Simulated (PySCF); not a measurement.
Gas-phase reaction: Ga₂H₆ + C₂H₂ (acetylene) + C₂H₆ → 2 GaH(CH₃)₂

Method: PySCF energies plus ideal-gas RRHO corrections (1 bar). † marks an energy on the PBE0/def2-TZVP geometry and frequencies; other levels use their own. MP2 and CCSD(T) freeze the core. 6-31G* has spherical d functions here. All species are closed-shell singlets. B3LYP is the form with VWN-RPA correlation. Ga: all electrons, no relativistic terms. Methyl groups turn as free rotors in GaH(CH₃)₂. Ga₂H₆, GaH(CH₃)₂: computed as isolated molecules; such fragments, hydroxides, amides, oligomers or adducts are transient or little studied in the gas. MP2 isn't extrapolated to the basis-set limit; its ΔH°(298 K) is -245.8 kJ in def2-SVP and -264.6 kJ in def2-TZVPP. CCSD(T) isn't extrapolated to the basis-set limit; its ΔH°(298 K) is -224.2 kJ in def2-SVP and -245.4 kJ in def2-TZVPP. The harmonic model lacks anharmonicity and excited electronic states, which grow with temperature; levels with a mode under 35 cm⁻¹ are left out. Internal rotation in C₂H₆ is treated as a harmonic vibration of one conformer, which makes the entropy rough.

```csv
level,"ΔE electronic, kJ","ΔH°(298 K), kJ","ΔS°(298 K), J/K","ΔG°(2000 K), kJ"
B3LYP/6-31G*,-290,-262,-89,-57
BLYP/def2-TZVP†,-247,-225,-85,-34
CCSD(T)/def2-SVP†,-247,-224,-85,-33
HF/6-31G*,-275,-248,-87,-51
HF/def2-TZVP†,-247,-224,-85,-33
M06-2X/def2-TZVP†,-285,-263,-85,-71
MP2/def2-SVP†,-268,-246,-85,-55
MP2/def2-TZVPP†,-287,-265,-85,-73
PBE/def2-SVP,-277,-255,-84,-67
PBE0/def2-QZVP†,-293,-271,-85,-80
```
ΔH° is lowest at PBE0/def2-QZVP† and highest at CCSD(T)/def2-SVP†. No reference value is set beside these.
